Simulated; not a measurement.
Habitual settings against a tight run: YCo (P1, 4 atoms in the cell)

Self-consistent single point.

```yaml
crystal:
  lattice:
    - [1.93762, 1.11868, 7.03699]
    - [-1.93762, 1.11868, 7.03699]
    - [0.00000, -2.23737, 7.03699]
  atoms:
    - { symbol: Y, position: [0.39635, 0.40340, 0.42691] }
    - { symbol: Y, position: [0.58471, 0.61174, 0.58343] }
    - { symbol: Co, position: [0.83519, 0.82907, 0.81875], spin: 3.0 }
    - { symbol: Co, position: [0.18375, 0.15579, 0.17090], spin: 3.0 }
```
(The spins are starting values, not results.)

Method of the run: PBEsol, PAW files made with PBE (plane waves).

Base settings: basis.ecutwfc = 30.9 Ry; kpoints.mp_grid.grid = 5 5 5; hamiltonian.xc = pbesol; hamiltonian.pseudopotentials = {kind: paw} (the program's default PAW files); magnetization.spin_polarized = true; scf.occupations.method = cold; scf.occupations.width = 0.0147 Ry.

Tight run (finer mesh or higher cutoff; not a proven limit): basis.ecutwfc: 30.9 Ry → 43.4 Ry; kpoints.mp_grid.grid: 5 5 5 → 7 7 7; scf.convergence.dr2_threshold: default (1e-07 eV) → 1e-09 eV. It gave Fermi level (on the code's own zero) 10.86 eV; pressure -6.08 GPa; largest force (vector length) 1.001 eV/Å; size of the cell's spin moment 0.83 μB.

Quick runs, as changes from the base:
- A: the base itself
- B: basis.ecutwfc: 30.9 Ry → 15.4 Ry; kpoints.mp_grid.grid: 5 5 5 → 2 2 2; hamiltonian.xc: pbesol → lda; kpoints.mp_grid.shift: default → 0.5 0.5 0.5 [LDA (PW92)]
- C: basis.ecutwfc: 30.9 Ry → 18.4 Ry; kpoints.mp_grid.grid: 5 5 5 → 3 3 3
- D: kpoints.mp_grid.grid: 5 5 5 → 4 4 4; scf.occupations.method: cold → methfessel_paxton; scf.occupations.width: 0.0147 Ry → 0.02 Ry; kpoints.mp_grid.shift: default → 0.5 0.5 0.5

Energies are extrapolated to zero smearing width, which holds to low order in the width alone.

Dashes: energy of B, another energy zero.

† marks runs with another functional, U, potentials or spin treatment: their distance from the tight run is not a convergence error alone.

The count of work is k-points × plane waves × bands × iterations; it is no time. 

Pressures in the table are the program's without its Pulay estimate, at a fixed set of plane waves; the tight run's value above holds the estimate.

The starting cell comes from a database of computed structures (which also holds hypothetical and non-ambient phases and stackings), without a prior relaxation at this level. Its atoms were displaced at random from the sites of space group no. 166. The moments shrank to a small part of their start, a low-spin state that need not be the lowest. In the base run, with a pressure of about -6 GPa the cell is away from its equilibrium volume at this level.

| run | energy less tight (meV/atom) | pressure less tight (GPa) | largest miss in a force vector (eV/Å) | size of the net moment less tight (μB/atom) | count of work / tight |
|---|---|---|---|---|---|
| A | 8.2 | 0.08 | 0.064 | 0.03 | 0.19 |
| B† | – | -156.18 | 0.761 | 0.31 | 0.0051 |
| C | 1018.1 | -46.41 | 0.231 | 0.05 | 0.020 |
| D | -11.0 | -0.16 | 0.097 | -0.03 | 0.085 |

Among the runs at the tight run's level, the energy misses run from 8.2 to 1018.1 meV/atom.

Left out of this page: 2 runs of the series outside the window shown, repeating another row's setting, or not comparable.

Keys are those of the program.
